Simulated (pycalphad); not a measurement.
Source of the numbers: pycalphad with the COST 507 light-alloy database (1999); pressure 1 atm. These are 1990s assessments: newer ones move some temperatures and phases. Amounts are mole fractions of atoms. Kinetics are ignored, which matters at the lower temperatures.

Problem. Give the equilibrium state of Cu-25.7Y (at.%) at 302 °C.

Solution. CU7Y2, fraction 0.687, with 22.2 Y at.%; CU2Y_R, fraction 0.313, with 33.3 Y at.%.

Problem. Give the equilibrium state of Cu-25.7Y (at.%) at 902 °C.

Solution. liquid, fraction 0.582, with 28.2 Y at.%; CU7Y2, fraction 0.418, with 22.2 Y at.%.

Database names, with the compositions (at.%) that they take in these runs: CU7Y2: Cu 78 Y 22; CU2Y_R: Cu 67 Y 33.
